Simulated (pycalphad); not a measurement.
CALPHAD calculation (pycalphad, COST 507 light-alloy database (1999)), 1 atm. The data set is of 1999 and partly superseded. Diffusion is slow at the low end, where real alloys seldom reach equilibrium.

Molar enthalpy of Mg-8.973Zn-2.762Cu (wt.%) in equilibrium (SER reference):

```csv
T (°C),H (kJ/mol),phases
777,29.55,liquid
727,27.82,liquid
677,26.08,liquid
652,25.21,liquid
627,24.35,liquid
577,18.61,liquid + hcp
527,15.29,hcp + liquid
477,13.07,hcp + liquid
427,10.12,hcp + LAVES_C15
402,9.37,hcp + LAVES_C15
377,8.63,hcp + LAVES_C15
327,7.18,hcp + LAVES_C15
277,5.74,hcp + LAVES_C15 + LAVES_C36
227,4.32,hcp + LAVES_C36 + LAVES_C15
177,2.93,hcp + LAVES_C36 + LAVES_C15
127,1.58,hcp + LAVES_C36 + LAVES_C15
77,0.27,hcp + LAVES_C36
```

Cooling from 627 °C to 427 °C, across the freezing range, releases 14.2 kJ/mol, or 543 J/g. The slope is 35 J/(mol K) in the liquid and 30 J/(mol K) just below the solidus, where it includes any heat of precipitation. Liquidus 612 °C, solidus 429 °C. Changes were sought between steps of 25 K, so a narrower field can be missed.

Database names, with the compositions (at.%) that they take in these runs: LAVES_C15: Zn 42-45 Mg 33 Cu 22-24; LAVES_C36: Zn 50 Mg 33 Cu 17.
